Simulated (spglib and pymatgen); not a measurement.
Simulated powder pattern, Fe Kα, λ = 1.93735 Å (kinematic, ideal powder, no thermal factors, no anomalous dispersion; the 14 strongest lines at most, above 1 %, up to 2θ = 90°):

```json
[
 {"2θ (°)": "17.99", "I/Imax (%)": "17"},
 {"2θ (°)": "25.59", "I/Imax (%)": "28"},
 {"2θ (°)": "31.42", "I/Imax (%)": "23"},
 {"2θ (°)": "36.44", "I/Imax (%)": "36"},
 {"2θ (°)": "40.95", "I/Imax (%)": "74"},
 {"2θ (°)": "45.06", "I/Imax (%)": "100"},
 {"2θ (°)": "48.86", "I/Imax (%)": "24"},
 {"2θ (°)": "52.59", "I/Imax (%)": "23"},
 {"2θ (°)": "55.94", "I/Imax (%)": "10"},
 {"2θ (°)": "55.96", "I/Imax (%)": "14"},
 {"2θ (°)": "65.67", "I/Imax (%)": "14"},
 {"2θ (°)": "68.61", "I/Imax (%)": "21"},
 {"2θ (°)": "74.54", "I/Imax (%)": "30"},
 {"2θ (°)": "74.61", "I/Imax (%)": "15"}
]
```

Question: Pick the candidate that matches the pattern.
(A) TmMgGa, P-62m (No. 189), a = b = 7.1552 Å, c = 4.3732 Å, α = β = 90.00°, γ = 120.00°
(B) Tm2MgNi2, P4/mbm (No. 127), a = b = 7.2286 Å, c = 3.6526 Å, α = β = γ = 90.00°
(C) TmMgPd, P-62m (No. 189), a = b = 7.2945 Å, c = 4.0684 Å, α = β = 90.00°, γ = 120.00°
(D) Tm2MgSi2, P4/mbm (No. 127), a = b = 7.0731 Å, c = 4.1388 Å, α = β = γ = 90.00°

Answer: A, TmMgGa, P-62m (No. 189), a = b = 7.1552 Å, c = 4.3732 Å, α = β = 90.00°, γ = 120.00°

Other candidates: TmMgPd, DFT-relaxed, Materials Project mp-1205919; Tm2MgNi2, DFT-relaxed, Materials Project mp-1206769; Tm2MgSi2, DFT-relaxed, Materials Project mp-1206569.

Coordinates from mp-11156 of the Materials Project (computed, not measured). By spglib and pymatgen, symprec 0.01 Å.
